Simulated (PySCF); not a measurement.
Gas-phase reaction: 2 SiCl₂F₂ → SiF₂ + SiCl₃F + ClF

Computed with PySCF (xtb for GFN2) and rigid-rotor harmonic-oscillator thermochemistry at 1 bar. † marks an energy on the PBE0/def2-TZVP geometry and frequencies; other levels use their own. MP2 freezes the core. All species are closed-shell singlets. MP2 isn't extrapolated to the basis-set limit.

| level | ΔH°(298 K), kJ |
|---|---|
| BLYP/def2-TZVP† | ___ |
| GFN2-xTB | 526 |
| HF/def2-TZVP† | 714 |
| M06-2X/def2-TZVP† | 687 |
| MP2/def2-TZVPP† | 714 |
| PBE/def2-SVP | 630 |
| PBE0/def2-QZVP† | 670 |
| PBE0/def2-TZVP | ___ |
| r2SCAN/def2-TZVP† | ___ |
| ωB97X-V/def2-TZVP† | ___ |

### Question
Complete the blanks.

### Answer

- BLYP/def2-TZVP†, ΔH°(298 K), kJ: 604
- PBE0/def2-TZVP, ΔH°(298 K), kJ: 672
- r2SCAN/def2-TZVP†, ΔH°(298 K), kJ: 699
- ωB97X-V/def2-TZVP†, ΔH°(298 K), kJ: 678
